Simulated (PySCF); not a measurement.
Gas-phase reaction: 2 C2HF5 + 2 H = 2 CH2CF2 + 3 F2

Method: PySCF energies plus ideal-gas RRHO corrections (1 bar). † marks an energy on the PBE0/def2-TZVP geometry and frequencies. MP2 and CCSD(T) freeze the core. Open shells (unrestricted): H (multiplicity 2); the rest are closed-shell singlets. MP2 isn't extrapolated to the basis-set limit. CCSD(T) isn't extrapolated to the basis-set limit.

CCSD(T)/def2-SVP† gives ΔH°(298 K) = 1143 kJ.

Question: What do ωB97X-V/def2-TZVP†, MP2/def2-SVP†, PBE0/def2-QZVP† give?

Answer: ωB97X-V/def2-TZVP†: 1136 kJ; MP2/def2-SVP†: 1240 kJ; PBE0/def2-QZVP†: 1128 kJ. For scale, ΔH°(298 K) is 1143 kJ at this level, 1120 kJ at ωB97M-V/def2-TZVP†, and runs from 676 to 1386 kJ over the 19 levels computed.
